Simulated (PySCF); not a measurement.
Gas-phase reaction: InH3 + 3 O + InCl2 ⇌ 2 InCl + 3 OH

Energies from PySCF, thermal terms from the rigid-rotor harmonic-oscillator model, ideal gas at 1 bar. † marks an energy on the PBE0/def2-TZVP geometry and frequencies; other levels use their own. MP2 and CCSD(T) freeze the core. Open shells (unrestricted): O (multiplicity 3, electronic degeneracy 9), InCl2 (multiplicity 2), OH (multiplicity 2, electronic degeneracy 4); the rest are closed-shell singlets. Spin-orbit splitting is ignored; it lowers the true energy and changes the entropy of O, OH. In: scalar-relativistic def2 core potential, no spin-orbit coupling. InH3, InCl2: computed as isolated molecules; such fragments, hydroxides, amides, oligomers or adducts are transient or little studied in the gas. MP2 isn't extrapolated to the basis-set limit; its ΔH°(298 K) is -743.6 kJ in def2-SVP and -866.3 kJ in def2-TZVPP. CCSD(T) isn't extrapolated to the basis-set limit; its ΔH°(298 K) is -730.1 kJ in def2-SVP and -807.4 kJ in def2-TZVPP. The harmonic model lacks anharmonicity and excited electronic states, which grow with temperature; levels with a mode under 35 cm⁻¹ are left out. Soft modes under 120 cm⁻¹ make the harmonic entropy rough for InCl2.

| level | ΔE electronic, kJ | ΔH°(298 K), kJ | ΔS°(298 K), J/K | ΔG°(1400 K), kJ |
|---|---|---|---|---|
| CCSD(T)/def2-TZVPP† | -832 | -807 | 20 | -820 |
| MP2/def2-TZVPP† | -891 | -866 | 20 | -879 |
| PBE/def2-SVP | -896 | -873 | 19 | -882 |
| PBE0/def2-QZVP† | -872 | -847 | 20 | -859 |
| PBE0/def2-SVP† | -835 | -810 | 20 | -823 |
ΔH° is lowest at PBE/def2-SVP and highest at CCSD(T)/def2-TZVPP†. No reference value is set beside these.
